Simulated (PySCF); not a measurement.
Gas-phase reaction: 4 CH3SiH2 + 2 H3SiCCH = 6 CH3SiH + C2H4

Energies from PySCF (xtb for GFN2), thermal terms from the rigid-rotor harmonic-oscillator model, ideal gas at 1 bar. † marks an energy on the PBE0/def2-TZVP geometry and frequencies; other levels use their own. MP2 freezes the core. 6-31G* has spherical d functions here. Open shells (unrestricted): CH3SiH2 (multiplicity 2); the rest are closed-shell singlets. GFN2 has no spin-polarisation term. B3LYP is the form with VWN-RPA correlation. CH3SiH2, CH3SiH: computed as isolated molecules; such fragments, hydroxides, amides, oligomers or adducts are transient or little studied in the gas. MP2 isn't extrapolated to the basis-set limit; its ΔH°(298 K) is 352.6 kJ in def2-SVP and 357.4 kJ in def2-TZVPP. The harmonic model lacks anharmonicity and excited electronic states, which grow with temperature; levels with a mode under 35 cm⁻¹ are left out. Internal rotation in CH3SiH2, CH3SiH is treated as a harmonic vibration of one conformer, which makes the entropy rough.

ΔH° and ΔS° at 298 K: B3LYP/6-31G* 228 kJ, 167 J/K; GFN2-xTB 184 kJ, 140 J/K; HF/def2-TZVP† 431 kJ, 178 J/K; MP2/def2-SVP† 353 kJ, 178 J/K.

**Question.** With the heat capacities included, give log10 K (1 bar) at 500, 1000, 1200, 2000, 2500 K from B3LYP/6-31G*, GFN2-xTB, HF/def2-TZVP†, MP2/def2-SVP†.

**Answer.** 
```tsv
T (K)	B3LYP/6-31G*	GFN2-xTB	HF/def2-TZVP†	MP2/def2-SVP†
500	-15.2	-12.2	-35.9	-27.6
1000	-3.8	-3.4	-13.8	-9.7
1200	-2.0	-2.1	-10.2	-6.8
2000	1.4	0.3	-3.3	-1.2
2500	2.3	1.0	-1.3	0.4
```
